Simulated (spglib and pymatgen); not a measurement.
A powder of Pr$_{5}$Bi$_{3}$Br is hexagonal.

Simulated powder pattern, Cu Kα, λ = 1.54184 Å (kinematic, ideal powder, no thermal factors, no anomalous dispersion; the 18 strongest lines at most, above 1 %, up to 2θ = 90°):

```tsv
2θ (°)	I/Imax (%)
22.54	8.8
26.29	19
31.10	69
31.96	86
32.21	100
40.96	27
41.84	8.7
46.01	24
49.15	10
49.50	19
54.10	11
56.74	11
57.12	17
59.83	18
63.13	11
64.23	23
72.80	10
85.91	8.6
```

Q: Index the lines and give the lattice centring and cell parameters.

A: Centring P, a = 9.700 Å, b = 9.700 Å, c = 6.781 Å, α = 90.00°, β = 90.00°, γ = 120.00°. Lines: 22.54° (1 1 -2 1), 26.29° (0002), 31.10° (2 1 -3 1), 31.96° (3 0 -3 0), 32.21° (1 1 -2 2), 40.96° (3 1 -4 1), 41.84° (3 0 -3 2), 46.01° (2 2 -4 2), 49.15° (3 2 -5 1), 49.50° (2 1 -3 3), 54.10° (0004), 56.74° (3 1 -4 3), 57.12° (4 1 -5 2), 59.83° (4 2 -6 1), 63.13° (5 1 -6 1), 64.23° (3 0 -3 4), 72.80° (4 2 -6 3), 85.91° (5 3 -8 2)+(7 0 -7 2). The structure behind the pattern has space group P6₃/mcm (No. 193); the lines alone need not fix it.

Structure: Materials Project mp-1209360, relaxed with DFT. By spglib and pymatgen, symprec 0.01 Å.
